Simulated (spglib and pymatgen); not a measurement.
## CsHgCl₃: one structure

CsHgCl3: trigonal, a = 13.3872 Å, b = 13.3872 Å, c = 9.4697 Å, α = 90.00°, β = 90.00°, γ = 120.00°.

**Question.** Give the spacings of the planes (3 -1 3) and (-1 1 0) and the angle between them.

**Answer.** d(3 -1 3) = 2.561 Å, d(-1 1 0) = 11.594 Å, angle between normals 116.2°; both lie in the zone [-3 -3 2].

**Question.** Give the spacings of the planes (210) and (3 -1 3) and the angle between them.

**Answer.** d(210) = 4.382 Å, d(3 -1 3) = 2.561 Å, angle between normals 62.7°; both lie in the zone [3 -6 -5].

**Question.** Compute d for (3 3 -2) and (1 -2 1) and their interplanar angle.

**Answer.** d(3 3 -2) = 2.018 Å, d(1 -2 1) = 5.466 Å, angle between normals 128.0°; both lie in the zone [-1 -5 -9].

The structure is the DFT-relaxed one (GGA, GGA+U or r2SCAN) of Materials Project entry mp-29845. Analysis: spglib and pymatgen, 0.01 Å.
